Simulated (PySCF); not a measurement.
Gas-phase reaction: Sb2 + 6 HBr → 2 SbH3 + 3 Br2

Energies from PySCF (xtb for GFN2), thermal terms from the rigid-rotor harmonic-oscillator model, ideal gas at 1 bar. † marks an energy on the PBE0/def2-TZVP geometry and frequencies; other levels use their own. MP2 freezes the core. All species are closed-shell singlets. B3LYP is the form with VWN-RPA correlation. Sb: scalar-relativistic def2 core potential, no spin-orbit coupling. Br: all electrons, no relativistic terms. MP2 isn't extrapolated to the basis-set limit; its ΔH°(298 K) is 466.7 kJ in def2-SVP and 423.9 kJ in def2-TZVPP. The harmonic model lacks anharmonicity and excited electronic states, which grow with temperature; levels with a mode under 35 cm⁻¹ are left out.

ΔH° and ΔS° at 298 K: B3LYP/def2-TZVP† 306 kJ, -247 J/K; BLYP/def2-TZVP† 303 kJ, -247 J/K; GFN2-xTB 135 kJ, -243 J/K; M06-2X/def2-TZVP† 282 kJ, -247 J/K; MP2/def2-SVP† 467 kJ, -247 J/K.

**Question.** With the heat capacities included, give log10 K (1 bar) at 500, 600, 800, 1200, 2500 K from B3LYP/def2-TZVP†, BLYP/def2-TZVP†, GFN2-xTB, M06-2X/def2-TZVP†, MP2/def2-SVP†.

**Answer.** 
| T (K) | B3LYP/def2-TZVP† | BLYP/def2-TZVP† | GFN2-xTB | M06-2X/def2-TZVP† | MP2/def2-SVP† |
|---|---|---|---|---|---|
| 500 | -45.0 | -44.6 | -26.8 | -42.4 | -61.7 |
| 600 | -39.7 | -39.4 | -24.5 | -37.6 | -53.6 |
| 800 | -33.0 | -32.8 | -21.5 | -31.4 | -43.5 |
| 1200 | -26.2 | -26.1 | -18.5 | -25.2 | -33.2 |
| 2500 | -18.9 | -18.8 | -14.9 | -18.4 | -22.2 |
